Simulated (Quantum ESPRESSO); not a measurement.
```xyz
6
Lattice="4.3205 0.0000 0.0000 -2.1603 3.7417 0.0000 0.0000 0.0000 10.8339" Properties=species:S:1:pos:R:3 pbc="T T T"
Ge     0.0000     0.0000     0.0672
Te     2.1603     1.2472     9.3675
Pb     2.1603     1.2472     3.3945
Pb     0.0000     2.4945     7.0878
Se     0.0000     2.4945     1.7374
Se     0.0000     0.0000     5.4303
```
The geometry is a computed Materials Project entry, not a measured one. It is GeTe(PbSe)2 in P3m1; whether this form has been observed was not checked. Stability against distortions was not tested.

A lattice sum over point charges, one formal value an element (Ge +2, Te -2, Pb +2, Se -2), with no Sternheimer factor, costs far less than a self-consistent run. Taken along the main axis of each site's self-consistent tensor, it gives:

```csv
site,"V along that axis, point charges (a.u.)"
Te (atom 2),0.004
Pb1 (atom 3),-0.004
Pb2 (atom 4),-0.007
Se1 (atom 5),-0.006
Se2 (atom 6),0.002
```

### Question
How do the values of the PAW reconstruction of the field gradient on a scalar-relativistic PBE ground state (a modified build of Quantum ESPRESSO, JTH datasets) compare?

### Answer
```
site  Vzz, PAW (a.u.)  PAW over point charges
----  ---------------  ----------------------
Te             -0.118                     -28
Pb1             0.053                     -14
Pb2            -0.204                      29
Se1            -0.215                      39
Se2             0.100                       –
```
Along that axis the sign differs on Te, Pb1.  Cores are frozen. Te, Pb, Se had no test against all-electron runs. Spin–orbit coupling is left out, a limit on Te, Pb.
